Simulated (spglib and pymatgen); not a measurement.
# KPr(PSe$_{3}$)$_{2}$ in P2₁/c

Space group P2₁/c (No. 14); a = 12.574 Å, b = 7.898 Å, c = 11.979 Å, α = γ = 90.00°, β = 109.52°

| atom | site | symmetry | x | y | z |
|---|---|---|---|---|---|
| K | 4e | 1 | 0.1282 | 0.4128 | 0.3741 |
| Pr | 4e | 1 | 0.3508 | 0.6033 | 0.0952 |
| P | 4e | 1 | 0.2099 | 0.8834 | 0.2674 |
| P | 4e | 1 | 0.3241 | 0.0976 | 0.2534 |
| Se | 4e | 1 | 0.6713 | 0.1890 | 0.1326 |
| Se | 4e | 1 | 0.5514 | 0.4726 | 0.3161 |
| Se | 4e | 1 | 0.2147 | 0.2910 | 0.1390 |
| Se | 4e | 1 | 0.4116 | 0.1895 | 0.4361 |
| Se | 4e | 1 | 0.1103 | 0.9815 | 0.3721 |
| Se | 4e | 1 | 0.1299 | 0.7856 | 0.0855 |

Decompose the zone-centre vibrations into irreducible representations and say which are IR or Raman active.

Point group 2/m, 40 atoms in the primitive cell, 120 modes. Γ = 30Ag + 30Bg + 30Au + 30Bu. Acoustic: Au + 2Bu. IR active: 29Au + 28Bu. Raman active: 30Ag + 30Bg. Silent: none. (Labels as in phonopy's character tables, standard setting.)

Coordinates from mp-1211534 of the Materials Project (computed, not measured). (spglib and pymatgen; tolerance 0.01 Å.)
